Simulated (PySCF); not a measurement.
Gas-phase reaction: 2 SiHCl2 + SiHCl ⇌ H3SiSiCl3 + SiCl2

Computed with PySCF and rigid-rotor harmonic-oscillator thermochemistry at 1 bar. † marks an energy on the PBE0/def2-TZVP geometry and frequencies; other levels use their own. MP2 and CCSD(T) freeze the core. 6-31G* has spherical d functions here. Open shells (unrestricted): SiHCl2 (multiplicity 2); the rest are closed-shell singlets. B3LYP is the form with VWN-RPA correlation. SiHCl2, SiHCl, H3SiSiCl3: computed as isolated molecules; such fragments, hydroxides, amides, oligomers or adducts are transient or little studied in the gas. MP2 isn't extrapolated to the basis-set limit; its ΔH°(298 K) is -369.4 kJ in def2-SVP and -379.9 kJ in def2-TZVPP. CCSD(T) isn't extrapolated to the basis-set limit. The harmonic model lacks anharmonicity and excited electronic states, which grow with temperature; levels with a mode under 35 cm⁻¹ are left out. Internal rotation in H3SiSiCl3 is treated as a harmonic vibration of one conformer, which makes the entropy rough.

ΔH° and ΔS° at 298 K: B3LYP/6-31G* -346 kJ, -189 J/K; BLYP/def2-TZVP† -330 kJ, -186 J/K; CCSD(T)/def2-SVP† -363 kJ, -186 J/K; MP2/def2-SVP† -369 kJ, -186 J/K; MP2/def2-TZVPP† -380 kJ, -186 J/K.

Question: With the heat capacities included, give log10 K (1 bar) at 600, 800, 1000, 1600, 2000 K from B3LYP/6-31G*, BLYP/def2-TZVP†, CCSD(T)/def2-SVP†, MP2/def2-SVP†, MP2/def2-TZVPP†.

Answer: 
| T (K) | B3LYP/6-31G* | BLYP/def2-TZVP† | CCSD(T)/def2-SVP† | MP2/def2-SVP† | MP2/def2-TZVPP† |
|---|---|---|---|---|---|
| 600 | 20.4 | 19.1 | 22.0 | 22.6 | 23.5 |
| 800 | 13.0 | 12.0 | 14.2 | 14.6 | 15.3 |
| 1000 | 8.6 | 7.8 | 9.6 | 9.9 | 10.5 |
| 1600 | 2.0 | 1.7 | 2.7 | 3.0 | 3.3 |
| 2000 | -0.1 | -0.4 | 0.5 | 0.7 | 1.0 |
